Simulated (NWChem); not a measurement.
System meant: C4H4OS; SMILES O=C1C=CSC1

NWChem input:

```
start job
memory heap 200 mb stack 900 mb global 1100 mb
geometry units angstroms noautoz
  O     -0.289127     2.369931     0.000000
  C     -0.043347     1.172306     0.000000
  C      1.270720     0.517248     0.000000
  C      1.205414    -0.844212     0.000000
  S     -0.389645    -1.559031     0.000000
  C     -1.163518     0.097533     0.000000
  H      2.202421     1.097617     0.000000
  H      2.066098    -1.529825     0.000000
  H     -1.802331     0.216818     0.897807
  H     -1.802331     0.216818    -0.897807
end
basis spherical
  * library def2-svp
end
dft
  odft
  mult 2
  xc pbe0
  iterations 150
  mulliken
end
task dft energy
```

End of the output:

```
                                 NWChem DFT Module
                                 -----------------

 Summary of "ao basis" -> "ao basis" (spherical)
 ------------------------------------------------------------------------------
       Tag                 Description            Shells   Functions and Types
 ---------------- ------------------------------  ------  ---------------------
 O                          def2-svp                 6       14   3s2p1d
 C                          def2-svp                 6       14   3s2p1d
 S                          def2-svp                 8       18   4s3p1d
 H                          def2-svp                 3        5   2s1p

 Summary of "ao basis" -> "ao basis" (spherical)
 ------------------------------------------------------------------------------
       Tag                 Description            Shells   Functions and Types
 ---------------- ------------------------------  ------  ---------------------
 O                          def2-svp                 6       14   3s2p1d
 C                          def2-svp                 6       14   3s2p1d
 S                          def2-svp                 8       18   4s3p1d
 H                          def2-svp                 3        5   2s1p

      Symmetry analysis of basis
      --------------------------

        a'         76
        a"         32

  number of electrons :                   52
  multiplicity        :                    2
 ------------------------------------------------------------------------
  no. of electrons and multiplicity not compatible                  52
 ------------------------------------------------------------------------
 ------------------------------------------------------------------------
  current input line :
    25: task dft energy
 ------------------------------------------------------------------------
 ------------------------------------------------------------------------
 There is an error in the input file
 ------------------------------------------------------------------------
 For more information see the NWChem manual at https://nwchemgit.github.io

0: no. of electrons and multiplicity not compatible:Received an Error in Communication
```

Question: What is wrong, and how is it mended?

Answer: The input was rejected before any calculation. Cause: the multiplicity doesn't fit the number of electrons (an even count wants an odd multiplicity, and the reverse). This input runs:
```
start job
memory heap 200 mb stack 900 mb global 1100 mb
geometry units angstroms noautoz
  O     -0.289127     2.369931     0.000000
  C     -0.043347     1.172306     0.000000
  C      1.270720     0.517248     0.000000
  C      1.205414    -0.844212     0.000000
  S     -0.389645    -1.559031     0.000000
  C     -1.163518     0.097533     0.000000
  H      2.202421     1.097617     0.000000
  H      2.066098    -1.529825     0.000000
  H     -1.802331     0.216818     0.897807
  H     -1.802331     0.216818    -0.897807
end
basis spherical
  * library def2-svp
end
dft
  xc pbe0
  iterations 150
  mulliken
end
task dft energy
```
It converges to -627.53555 Ha (PBE0/def2-SVP).
